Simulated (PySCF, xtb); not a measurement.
C₄H₅BO₂, SMILES C=CB1OC=CO1.

GFN2-xTB (xtb) at its own geometry gives an orbital gap of 4.07 eV and a dipole moment of 0.97 D.

The structure is a stationary point at ωB97X-D3(BJ)/def2-SVP. This is a generated structure with no PubChem entry under its InChIKey; it may be hypothetical. The values are those of a single conformer.

**Question.** What does PBE/def2-TZVP (PySCF) give? (The exact figures need the calculation; the answer reports its results.)

**Answer.** gap 3.79 eV (levels -5.66 and -1.87 eV), dipole 0.88 D.
